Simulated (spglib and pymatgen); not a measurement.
## Sc7Cl10: a form to analyse

Sc$_{7}$Cl$_{10}$: monoclinic, a = 18.9979 Å, b = 3.5562 Å, c = 12.3709 Å, α = 90.00°, β = 90.64°, γ = 90.00°.

Problem. Give the spacings of the planes (032) and (211) and the angle between them.

Solution. d(032) = 1.164 Å, d(211) = 3.213 Å, angle between normals 20.5°; both lie in the zone [1 4 -6].

Problem. Compute d for (-2 3 0) and (-1 3 1) and their interplanar angle.

Solution. d(-2 3 0) = 1.176 Å, d(-1 3 1) = 1.178 Å, angle between normals 6.5°; both lie in the zone [3 2 -3].

Problem. Give the spacings of the planes (-1 2 2) and (011) and the angle between them.

Solution. d(-1 2 2) = 1.702 Å, d(011) = 3.418 Å, angle between normals 5.1°; both lie in the zone [0 1 -1].

Structure: Materials Project mp-27513, relaxed with DFT. (spglib and pymatgen; tolerance 0.01 Å.)
